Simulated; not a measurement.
## KScS2: valence-band photoemission

Wanted: projected DOS of KScS2, weighted into photoemission and X-ray emission spectra, at several levels of theory.

Main program and level: unnamed code; DFT, PBE, plane-wave PAW, default files, scalar-relativistic, in the first sound run; inputs show where later runs differ.

This is a report of a sequence of runs, with most program output left out.

### Step 1. Set-up

Symmetry: R-3m, No. 166, trigonal system. The conventional cell has a = 3.811 Å, b = 3.811 Å, c = 21.719 Å, α = 90.00°, β = 90.00°, γ = 120.00°. Sc has 6 S at 2.61 Å nearest. K has 6 S at 3.13 Å nearest. Nearest to S lie 3 Sc at 2.61 Å and 3 K at 3.13 Å. Farther neighbours and most contacts between anions are not listed.

### Step 2. Self-consistent run, DOS and bands

First the ground state, then the DOS by atom and shell, which the cross sections turn into spectra. The DOS is taken on a denser mesh than the density.

The input, input.yaml:

```yaml
crystal:
  lattice:
    - [1.9053, 1.1000254679, 7.2396666667]
    - [-1.9053, 1.1000254679, 7.2396666667]
    - [0.0, -2.2000509358, 7.2396666667]
  atoms:
    - { symbol: Sc, position: [0.5, 0.5, 0.5] }
    - { symbol: K, position: [0.0, 0.0, 0.0] }
    - { symbol: S, position: [0.76887, 0.76887, 0.76887] }
    - { symbol: S, position: [0.23113, 0.23113, 0.23113] }
kpoints:
  mp_grid: { grid: [8, 8, 8] }
  band_path:
    path:
      - [[0.0, 0.0, 0.0], [0.5, 0.5, 0.5], [0.817942, 0.182058, 0.5]]
      - [[0.5, -0.182058, 0.182058], [0.5, 0.0, 0.0], [0.0, 0.0, 0.0], [0.341029, -0.341029, 0.0]]
      - [[0.658971, 0.0, 0.341029], [0.5, 0.0, 0.5], [0.0, 0.0, 0.0]]
    npoints: 12
scf:
  occupations: { method: fermi_dirac, width: 0.02 }
  n_extra_bands: 12
hamiltonian:
  xc: pbe
  pseudopotentials: { kind: paw }
output:
  forces: true
  stress: true
  dos:
    projected: true
    de: 0.05
    e_range: [-28, 12]
    nscf_kmesh: { grid: [14, 14, 14] }
  fatbands: true
```

Command:

```console
> dft run input.yaml --threads 2 --pin off --max-ram 4096MiB --backend cpu --events-out ev --progress --plain --runs-dir out
```

It took 16 s on 2 threads of Arm Neoverse V2, shared host; peak memory 0.57 GiB; 31 s of CPU time.

Numbers from this step:

- free energy: -5484.8001 eV
- Fermi energy: 7.036 eV
- symmetry operations: 12
- pressure: 1.245 GPa
- gap on the k-mesh: 1.745 eV
- zero of energy: valence-band maximum
- share of occupied states in no projected shell: 0.0067 of the occupied states in the window
- gap on the path: 1.745 eV
- least direct gap on the path: 2.467 eV
- valence top on path: 0 eV

The electronic bands at the labelled points (eV, zero at the valence-band maximum; v1 is the highest filled band, c1 the lowest empty one):

| point | v4 | v3 | v2 | v1 | c1 | c2 | c3 | c4 |
| --- | --- | --- | --- | --- | --- | --- | --- | --- |
| Γ | -1.76 | -0.43 | 0.00 | 0.00 | 2.47 | 2.47 | 2.70 | 3.98 |
| halfway | -1.74 | -0.86 | -0.05 | -0.05 | 2.48 | 2.48 | 2.86 | 4.26 |
| T | -1.72 | -1.33 | -0.10 | -0.10 | 2.49 | 2.49 | 2.96 | 4.52 |
| halfway | -1.73 | -1.67 | -1.01 | -0.65 | 2.61 | 2.66 | 3.48 | 4.01 |
| H2 | -2.63 | -1.70 | -1.50 | -1.48 | 2.73 | 3.27 | 3.35 | 4.47 |
| jump to H0 | -2.63 | -1.70 | -1.50 | -1.48 | 2.73 | 3.27 | 3.35 | 4.47 |
| halfway | -2.00 | -1.73 | -1.44 | -1.44 | 2.54 | 3.35 | 3.38 | 4.29 |
| L | -1.62 | -1.54 | -1.50 | -1.14 | 2.04 | 3.43 | 3.50 | 4.69 |
| halfway | -1.89 | -1.64 | -0.69 | -0.54 | 2.27 | 3.15 | 3.30 | 3.98 |
| Γ | -1.76 | -0.43 | 0.00 | 0.00 | 2.47 | 2.47 | 2.70 | 3.98 |
| halfway | -2.12 | -1.72 | -1.12 | -0.66 | 2.68 | 2.91 | 3.48 | 3.97 |
| S0 | -2.67 | -1.70 | -1.51 | -1.48 | 2.74 | 3.30 | 3.33 | 4.42 |
| jump to S2 | -2.67 | -1.70 | -1.51 | -1.48 | 2.74 | 3.30 | 3.33 | 4.42 |
| halfway | -1.97 | -1.68 | -1.45 | -1.26 | 2.23 | 3.38 | 3.39 | 4.45 |
| F | -1.77 | -1.61 | -1.11 | -1.05 | 1.75 | 3.42 | 3.50 | 4.58 |
| halfway | -1.84 | -1.61 | -0.74 | -0.68 | 2.29 | 3.14 | 3.22 | 4.29 |
| Γ | -1.76 | -0.43 | 0.00 | 0.00 | 2.47 | 2.47 | 2.70 | 3.98 |

Of the projections kept (Sc s, Sc d, K s, K p, S s, S p, not projected), the largest for each band there; the rest of the weight can lie on other orbitals:

| point | v4 | v3 | v2 | v1 | c1 | c2 | c3 | c4 |
| --- | --- | --- | --- | --- | --- | --- | --- | --- |
| Γ | S p 0.66 | S p 0.98 | S p 0.99 | S p 0.99 | Sc d 0.97 | Sc d 0.97 | Sc d 0.70 | K s 0.46 |
| T | S p 0.65 | S p 0.75 | S p 0.98 | S p 0.98 | Sc d 0.97 | Sc d 0.97 | Sc d 0.76 | not projected 0.75 |
| H2 | S p 0.83 | S p 0.95 | S p 0.81 | S p 0.82 | Sc d 0.91 | Sc d 0.83 | Sc d 0.87 | Sc d 0.64 |
| H0 | S p 0.83 | S p 0.95 | S p 0.81 | S p 0.82 | Sc d 0.91 | Sc d 0.83 | Sc d 0.87 | Sc d 0.64 |
| L | S p 0.75 | S p 0.69 | S p 0.95 | S p 0.97 | Sc d 0.83 | Sc d 0.99 | Sc d 0.91 | not projected 0.93 |
| Γ | S p 0.66 | S p 0.98 | S p 0.99 | S p 0.99 | Sc d 0.97 | Sc d 0.97 | Sc d 0.70 | K s 0.46 |

The DOS has structure finer than the step of the table below, so its rows give means over 0.5 eV, whole bins alone (the curve runs from -14.7 to 7.55 eV). Peaks (eV: height): total -12.75: 22.5, -10.85: 12.1, -1.65: 11.7, 3.45: 14.4; S 3p -2.75: 6.83, -1.65: 8.82, -1.15: 4.35, 4.35: 1.59; K 3p -13.05: 8.82, -12.75: 22.2; S 3s -10.85: 10.2; Sc 3d -1.65: 2.68, 2.45: 3.53, 3.45: 13.1, 4.35: 4.71.

* holds the states left over by the projection beside any projected weight of its own, shared among the starred shells. The DOS by E, zero at the valence-band maximum; means over each step; 7 of 9 lines; values in states/eV/cell:

| E (eV) | total | S 3p | K 3p | S 3s | Sc 3d | Sc 4s | K 4p* |
| --- | --- | --- | --- | --- | --- | --- | --- |
| -14.0 | 0 | 0 | 0 | 0 | 0 | 0 | 0 |
| -13.5 | 0.0199 | 2.0e-4 | 0.0183 | 9.9e-4 | 7.3e-5 | 1.5e-4 | 0 |
| -13.0 | 9.51 | 0.0765 | 8.92 | 0.351 | 0.0212 | 0.0701 | 0 |
| -12.5 | 2.47 | 0.0151 | 2.44 | 0.0124 | 0.00199 | 0.00150 | 0 |
| -12.0 | 0.150 | 0.00141 | 0.00889 | 0.0883 | 5.1e-4 | 0.0347 | 5.0e-5 |
| -11.5 | 1.39 | 0.0152 | 0.145 | 0.910 | 0.0115 | 0.242 | 0.00114 |
| -11.0 | 6.36 | 0.0235 | 0.0168 | 5.33 | 0.371 | 0.147 | 0.309 |
| -10.5 | 0.0983 | 8.7e-5 | 0 | 0.0827 | 0.00243 | 3.3e-4 | 0.0114 |
| -10.0 | 0 | 0 | 0 | 0 | 0 | 0 | 0 |
| -9.5 | 0 | 0 | 0 | 0 | 0 | 0 | 0 |
| -9.0 | 0 | 0 | 0 | 0 | 0 | 0 | 0 |
| -8.5 | 0 | 0 | 0 | 0 | 0 | 0 | 0 |
| -8.0 | 0 | 0 | 0 | 0 | 0 | 0 | 0 |
| -7.5 | 0 | 0 | 0 | 0 | 0 | 0 | 0 |
| -7.0 | 0 | 0 | 0 | 0 | 0 | 0 | 0 |
| -6.5 | 0 | 0 | 0 | 0 | 0 | 0 | 0 |
| -6.0 | 0 | 0 | 0 | 0 | 0 | 0 | 0 |
| -5.5 | 0 | 0 | 0 | 0 | 0 | 0 | 0 |
| -5.0 | 0 | 0 | 0 | 0 | 0 | 0 | 0 |
| -4.5 | 0 | 0 | 0 | 0 | 0 | 0 | 0 |
| -4.0 | 8.2e-4 | 5.8e-4 | 0 | 0 | 1.1e-4 | 1.0e-4 | 2.2e-6 |
| -3.5 | 1.15 | 0.827 | 0 | 0.0151 | 0.144 | 0.128 | 0.00750 |
| -3.0 | 4.36 | 3.42 | 0 | 0.0938 | 0.423 | 0.260 | 0.0389 |
| -2.5 | 2.44 | 1.98 | 0 | 0.0174 | 0.302 | 0.0358 | 0.0313 |
| -2.0 | 3.74 | 2.93 | 0 | 0.0144 | 0.623 | 0.0412 | 0.0417 |
| -1.5 | 6.19 | 4.92 | 0 | 0.0344 | 1.08 | 0.0244 | 0.0570 |
| -1.0 | 3.82 | 3.42 | 0 | 0.0219 | 0.242 | 0.0115 | 0.0451 |
| -0.5 | 2.09 | 1.93 | 0 | 0.00659 | 0.0858 | 0.00403 | 0.0238 |
| 0.0 | 0.215 | 0.205 | 0 | 3.0e-4 | 0.00660 | 3.3e-4 | 0.00123 |
| 0.5 | 0 | 0 | 0 | 0 | 0 | 0 | 0 |
| 1.0 | 0 | 0 | 0 | 0 | 0 | 0 | 0 |
| 1.5 | 0.00630 | 4.2e-4 | 0 | 3.0e-5 | 0.00491 | 1.1e-4 | 3.0e-4 |
| 2.0 | 1.22 | 0.1000 | 0 | 0.00641 | 0.979 | 0.0224 | 0.0441 |
| 2.5 | 3.11 | 0.219 | 0 | 0.00849 | 2.67 | 0.0328 | 0.0767 |
| 3.0 | 2.86 | 0.286 | 0 | 0.0134 | 2.38 | 0.0179 | 0.0480 |
| 3.5 | 4.81 | 0.280 | 0 | 0.0183 | 4.33 | 0.0585 | 0.0428 |
| 4.0 | 2.10 | 0.304 | 0 | 0.154 | 1.25 | 0.00668 | 0.0803 |
| 4.5 | 5.31 | 1.03 | 0 | 0.219 | 3.25 | 0.0115 | 0.304 |
| 5.0 | 1.87 | 0.221 | 0 | 0.105 | 0.669 | 0.0120 | 0.333 |
| 5.5 | 2.30 | 0.166 | 0 | 0.0270 | 0.212 | 0.0139 | 0.708 |
| 6.0 | 2.96 | 0.117 | 0 | 0.0376 | 0.133 | 0.0195 | 1.09 |
| 6.5 | 1.87 | 0.0834 | 0 | 0.0469 | 0.0628 | 0.142 | 0.660 |
| 7.0 | 2.50 | 0.146 | 0 | 0.111 | 0.0590 | 0.486 | 0.761 |

This run's widths, added to any smearing of the DOS itself: Gaussian 0.2 eV, Lorentzian 0.05 eV plus 0.03 an eV of depth. Table of intensity by binding energy, zero at the valence-band maximum; values in % of the maximum within 13 eV:

| binding energy (eV) | 21.2 eV | 100 eV | 1486.7 eV | 9251.7 eV |
| --- | --- | --- | --- | --- |
| -1 | 0.354 | 0.381 | 0.187 | 0.0703 |
| 0 | 3.24 | 2.91 | 1.20 | 0.234 |
| 1 | 47.2 | 42.5 | 16.4 | 2.99 |
| 2 | 46.0 | 44.7 | 14.4 | 2.81 |
| 3 | 42.2 | 40.5 | 16.7 | 6.15 |
| 4 | 1.52 | 1.60 | 0.745 | 0.322 |
| 5 | 0.375 | 0.531 | 0.376 | 0.216 |
| 6 | 0.184 | 0.411 | 0.400 | 0.269 |
| 7 | 0.111 | 0.448 | 0.535 | 0.396 |
| 8 | 0.0748 | 0.621 | 0.846 | 0.677 |
| 9 | 0.0540 | 1.12 | 1.68 | 1.47 |
| 10 | - | 3.50 | 5.85 | 5.81 |
| 11 | - | 47.8 | 87.3 | 95.8 |
| 12 | - | 12.4 | 16.7 | 10.7 |
| 13 | - | 82.2 | 88.9 | 22.2 |
| 14 | - | 5.50 | 6.15 | 1.97 |

Maxima picked by a test of local sharpness, so broad peaks and shoulders can be missing; peaks within 0.45 eV of a curve's cut are left out. Valence peaks, by row:

| photon energy (eV) | binding energy (eV) | height (% of the maximum within 13 eV) | main shell | its share (%) |
| --- | --- | --- | --- | --- |
| 21.2 | 2.778 | 61.63 | S 3p | 86.86 |
| 21.2 | 1.678 | 100 | S 3p | 74.7 |
| 21.2 | 1.178 | 53.56 | S 3p | 89.88 |
| 100 | 12.83 | 93.03 | K 3p | 96.01 |
| 100 | 10.93 | 49.84 | S 3s | 83.19 |
| 100 | 2.778 | 57.71 | S 3p | 77.38 |
| 100 | 1.678 | 100 | S 3p | 62.31 |
| 1487 | 12.88 | 100 | K 3p | 93.37 |
| 1487 | 10.93 | 90.86 | S 3s | 96.64 |
| 1487 | 2.778 | 22.72 | S 3p | 84.27 |
| 1487 | 1.678 | 29.16 | S 3p | 91.62 |
| 1487 | 1.178 | 18.45 | S 3p | 93.31 |
| 9252 | 12.88 | 23.98 | K 3p | 69.53 |
| 9252 | 10.93 | 100 | S 3s | 98.59 |
| 9252 | 2.878 | 6.886 | S 3s | 39.14 |
| 9252 | 1.678 | 4.991 | S 3p | 73.09 |

Shapes are the site's partial DOS without matrix elements, which overweights lines from ligand s bands. Table of intensity by emission energy less the core level's binding energy, zero at the valence-band maximum; read off at these points; values in % of the unpolarised maximum:

| emission energy less the core level's binding energy (eV) | Sc L-alpha | S K-beta | S K-beta, E along x | S K-beta, E along y | S K-beta, E along z | S L2,3 |
| --- | --- | --- | --- | --- | --- | --- |
| -14.50 | 0.292 | 0.303 | 0.275 | 0.275 | 0.359 | 1.05 |
| -14.00 | 0.473 | 0.429 | 0.369 | 0.369 | 0.551 | 1.92 |
| -13.50 | 0.963 | 0.698 | 0.577 | 0.577 | 0.941 | 4.74 |
| -13.00 | 1.58 | 0.969 | 0.839 | 0.839 | 1.23 | 8.38 |
| -12.50 | 1.78 | 0.897 | 0.821 | 0.821 | 1.05 | 9.35 |
| -12.00 | 3.13 | 0.726 | 0.638 | 0.638 | 0.903 | 20.2 |
| -11.50 | 9.35 | 0.726 | 0.598 | 0.598 | 0.983 | 59.9 |
| -11.00 | 17.2 | 0.728 | 0.613 | 0.613 | 0.959 | 99.4 |
| -10.50 | 11.3 | 0.643 | 0.579 | 0.579 | 0.773 | 57.1 |
| -10.00 | 3.60 | 0.594 | 0.564 | 0.564 | 0.653 | 14.7 |
| -9.50 | 1.35 | 0.617 | 0.602 | 0.602 | 0.648 | 4.69 |
| -9.00 | 0.777 | 0.683 | 0.674 | 0.674 | 0.701 | 2.38 |
| -8.50 | 0.568 | 0.780 | 0.774 | 0.774 | 0.791 | 1.47 |
| -8.00 | 0.482 | 0.911 | 0.908 | 0.908 | 0.918 | 1.01 |
| -7.50 | 0.459 | 1.09 | 1.09 | 1.09 | 1.09 | 0.737 |
| -7.00 | 0.477 | 1.33 | 1.33 | 1.33 | 1.32 | 0.564 |
| -6.50 | 0.536 | 1.66 | 1.67 | 1.67 | 1.65 | 0.448 |
| -6.00 | 0.646 | 2.16 | 2.18 | 2.18 | 2.14 | 0.366 |
| -5.50 | 0.843 | 2.96 | 2.99 | 2.99 | 2.91 | 0.308 |
| -5.00 | 1.23 | 4.38 | 4.45 | 4.45 | 4.25 | 0.268 |
| -4.50 | 2.25 | 7.51 | 7.73 | 7.73 | 7.09 | 0.255 |
| -4.00 | 6.91 | 16.1 | 16.8 | 16.8 | 14.8 | 0.392 |
| -3.50 | 22.2 | 36.7 | 37.3 | 37.3 | 35.5 | 1.27 |
| -3.00 | 42.0 | 62.3 | 61.4 | 61.4 | 64.1 | 2.51 |
| -2.50 | 52.4 | 73.7 | 73.1 | 73.1 | 74.9 | 1.66 |
| -2.00 | 84.9 | 88.3 | 89.4 | 89.4 | 86.2 | 1.02 |
| -1.65 | 99.4 | 99.2 | 101 | 101 | 95.2 | 1.24 |
| -1.50 | 92.1 | 99.7 | 101 | 101 | 96.5 | 1.29 |
| -1.00 | 44.8 | 84.3 | 82.3 | 82.3 | 88.4 | 1.01 |
| -0.50 | 17.2 | 54.5 | 51.8 | 51.8 | 60.0 | 0.472 |
| 0.00 | 5.66 | 25.9 | 25.4 | 25.4 | 27.0 | 0.164 |
| 0.50 | 1.97 | 10.9 | 10.9 | 10.9 | 10.9 | 0.0869 |
| 1.00 | 1.08 | 5.62 | 5.58 | 5.58 | 5.71 | 0.0720 |

Sums over each group's atoms; left-over states aren't shared out by site. Site centres, by row:

| group | element | shell | occupied states | centre of occupied part (eV) | centre up to the window's top (eV) |
| --- | --- | --- | --- | --- | --- |
| Sc1 | Sc | 4s | 0.5002 | -7.192 | 0.1506 |
| Sc1 | Sc | 3d | 1.659 | -3.092 | 2.402 |
| K2 | K | 4s | 0.2812 | -6.846 | 2.979 |
| K2 | K | 3p | 5.774 | -12.87 | -12.87 |
| S3 | S | 3s | 3.488 | -10.88 | -9.238 |
| S3 | S | 3p | 9.881 | -1.897 | -1.053 |

Window up to 7.5 eV. Shell moments, by row:

| element | shell | occupied states an atom | centre of occupied part (eV) | rms width of occupied part (eV) | centre up to the window's top (eV) | rms width up to the window's top (eV) |
| --- | --- | --- | --- | --- | --- | --- |
| Sc | 4s | 0.5002 | -7.192 | 4.414 | 0.1506 | 7.538 |
| Sc | 4p* | 0.1313 | -3.299 | 3.546 | 5.652 | 2.448 |
| Sc | 3d | 1.659 | -3.092 | 3.066 | 2.402 | 2.927 |
| K | 4s | 0.2812 | -6.846 | 4.755 | 2.979 | 5.46 |
| K | 3p | 5.774 | -12.87 | 0.2258 | -12.87 | 0.2258 |
| K | 4p* | 0.2842 | -6.977 | 4.546 | 4.803 | 4.317 |
| S | 3s | 1.744 | -10.88 | 1.564 | -9.238 | 5.102 |
| S | 3p | 4.94 | -1.897 | 1.208 | -1.053 | 2.468 |

Recipe: projected DOS times atomic cross section and asymmetry factor (linear light, 0° from the polarisation), occupied states only, Fermi edge at 300 K, a Lorentzian width of 0.05 eV growing by 0.03 eV per eV of binding energy, and a resolution of 0.2 eV. Curves are cut 10 eV under the photon energy, above any shell that the free atom's threshold puts out of reach, or at the lower edge of the window: 9.7 eV at 21.2 eV, 14.7 eV at 100 eV, 14.7 eV at 1486.7 eV and 14.7 eV at 9251.7 eV. A star in tables and legends marks shells that hold the states left over by the projection (0.7 % of the filled ones), a stand-in for orbitals that the files don't project on. Matrix elements of the solid and inelastic losses aren't modelled, nor non-dipole terms, which matter above 3 keV.

How the area divides among the shells (%):

| shell | 21.2 eV | 100 eV | 1486.7 eV | 9251.7 eV |
| --- | --- | --- | --- | --- |
| Sc 4s | 0.2 | 0.4 | 1.1 | 3.1 |
| Sc 3d | 15.9 | 14.5 | 0.6 | 0.0 |
| K 3p | 0.0 | 31.4 | 39.8 | 12.9 |
| S 3s | 0.0 | 15.0 | 38.3 | 78.3 |
| S 3p | 83.9 | 38.5 | 19.9 | 5.0 |

Cross sections used, in Mb an electron:

| shell | 21.2 eV | 100 eV | 1486.7 eV | 9251.7 eV |
| --- | --- | --- | --- | --- |
| Sc 4s | 0.085 | 0.021 | 2.0e-4 | 2.8e-6 |
| Sc 3d | 3.1 | 0.33 | 5.7e-5 | 2.4e-8 |
| K 3p | - | 0.20 | 8.2e-4 | 2.1e-6 |
| S 3s | - | 0.12 | 9.8e-4 | 1.0e-5 |
| S 3p | 1.1 | 0.13 | 2.5e-4 | 5.0e-7 |

At this level the gap is 1.75 eV on the path.

(Continued in part 2 of 3.)

[Logs are printed without paths, hosts, clocks, repeated set-up lines and the standing remarks that a program may print on its own settings, such as how far it seeks lower states.]

[Hosts, paths, dates, database ids (printed as entryN), source tags and the programs' standing remarks are cut or masked in the printed files.]

[Maps of the electrostatic potential energy from the program leave out the sawtooth potential of an applied field or a dipole correction, so their vacuum need not be flat; work functions include it.]

[Peak lists hold at most the 14 tallest peaks of each spectrum; further lines can be left out.]
